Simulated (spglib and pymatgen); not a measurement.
A powder of GaCuBr₄ is tetragonal.

Simulated powder pattern, Cu Kα, λ = 1.54184 Å (kinematic, ideal powder, no thermal factors, no anomalous dispersion; the 18 strongest lines at most, above 1 %, up to 2θ = 90°):

```csv
2θ (°),I/Imax (%)
15.32,6.9
17.45,20
22.72,6.1
27.52,100
30.92,9.5
33.73,3.9
35.72,3.5
43.31,4.5
44.29,22
46.40,40
52.94,30
56.62,13
64.43,6.9
71.42,5.7
74.57,11
83.03,13
87.57,6.2
88.03,6.5
```

**Question.** What lattice and cell parameters give these lines?

**Answer.** Centring P, a = b = 5.785 Å, c = 10.629 Å, α = β = γ = 90.00°. Lines: 15.32° (100), 17.45° (101), 22.72° (102), 27.52° (112), 30.92° (200), 33.73° (004), 35.72° (211), 43.31° (213), 44.29° (220), 46.40° (204), 52.94° (312), 56.62° (116), 64.43° (400), 71.42° (332), 74.57° (316), 83.03° (424), 87.57° (228), 88.03° (512). The structure behind the pattern has space group P-42c (No. 112); the lines alone need not fix it.

Structure: Materials Project mp-1212660, relaxed with DFT. (spglib and pymatgen; tolerance 0.01 Å.)
